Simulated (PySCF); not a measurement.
Gas-phase reaction: 3 CH3SiH3 + C4H10 (isobutane) ⇌ 3 ethylsilane + CH4

Computed with PySCF and rigid-rotor harmonic-oscillator thermochemistry at 1 bar. † marks an energy on the PBE0/def2-TZVP geometry and frequencies; other levels use their own. MP2 freezes the core. 6-31G* has spherical d functions here. All species are closed-shell singlets. B3LYP is the form with VWN-RPA correlation. MP2 isn't extrapolated to the basis-set limit; its ΔH°(298 K) is 33.8 kJ in def2-SVP and 36.5 kJ in def2-TZVPP. The harmonic model lacks anharmonicity and excited electronic states, which grow with temperature; levels with a mode under 35 cm⁻¹ are left out. Internal rotation in CH3SiH3, C4H10 (isobutane), ethylsilane is treated as a harmonic vibration of one conformer, which makes the entropy rough.

| level | ΔE electronic, kJ | ΔH°(298 K), kJ | ΔS°(298 K), J/K | ΔG°(1200 K), kJ |
|---|---|---|---|---|
| B3LYP/6-31G* | 28 | 31 | 21 | 6 |
| M06-2X/def2-TZVP† | 31 | 33 | 21 | 9 |
| MP2/def2-SVP† | 31 | 34 | 21 | 9 |
| PBE/def2-TZVP† | 28 | 31 | 21 | 6 |
| PBE0/def2-TZVP | 30 | 33 | 21 | 8 |
ΔH° is lowest at B3LYP/6-31G* and highest at MP2/def2-SVP†. No reference value is set beside these.
